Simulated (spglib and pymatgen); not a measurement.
## KBeF3: a form to analyse

```cif
data_Be4F12K4
_chemical_formula_sum 'K4 Be4 F12'
_space_group_name_H-M_alt 'P212121'
_space_group_IT_number 19
_space_group_name_Hall 'P 2ac 2ab'
_cell_length_a 4.45357
_cell_length_b 5.41615
_cell_length_c 11.98715
_cell_angle_alpha 90.000
_cell_angle_beta 90.000
_cell_angle_gamma 90.000
loop_
_atom_site_label
_atom_site_type_symbol
_atom_site_symmetry_multiplicity
_atom_site_Wyckoff_symbol
_atom_site_fract_x
_atom_site_fract_y
_atom_site_fract_z
_atom_site_occupancy
K1 K 4 a 0.27847 0.31700 0.35964 1
Be1 Be 4 a 0.15729 0.29976 0.07051 1
F1 F 4 a 0.23004 0.11876 0.16301 1
F2 F 4 a 0.23190 0.56936 0.09096 1
F3 F 4 a 0.80581 0.28539 0.04441 1
```

**Question.** With the formal charges K +1, Be +2, F -1, give the electrostatic site potentials and the Ewald energy per formula unit.

**Answer.** Ewald energy -50.56 eV per KBeF3 (-4878 kJ/mol). Potentials: K (4a) -9.46 V, Be (4a) -24.97 V, F (4a at 0.230, 0.119, 0.163) 12.81 V, F (4a at 0.232, 0.569, 0.091) 12.88 V, F (4a at 0.806, 0.285, 0.044) 16.02 V (zero of potential: the cell average). This is the point-charge term alone, without repulsion, polarisation or covalency.

Coordinates from mp-1211678 of the Materials Project (computed, not measured). (spglib and pymatgen; tolerance 0.01 Å.)
